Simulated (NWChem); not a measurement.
```json
[
 {"": "A", "SMILES": "[OH][TiH2][OH]", "formula": "TiH4O2", "geometry optimised at": "B3LYP/6-31G* (spherical d)"},
 {"": "B", "SMILES": "CNB(F)Cl", "formula": "CH4BClFN", "geometry optimised at": "PBE0/def2-SVP"},
 {"": "C", "SMILES": "C=[CH][Al]([Cl])[Cl]", "formula": "C2H3AlCl2", "geometry optimised at": "PBE0/def2-SVP"},
 {"": "D", "SMILES": "C=CBC", "formula": "C3H7B", "geometry optimised at": "B3LYP/6-31G* (spherical d)"}
]
```

Q: Rank by dipole moment, lowest first, as NWChem gives it at PBE0/aug-cc-pVDZ. Flexible species stand in one conformer each, which need not be the lowest.

A: D (0.95 D), C (2.33 D), B (2.98 D), A (3.48 D)
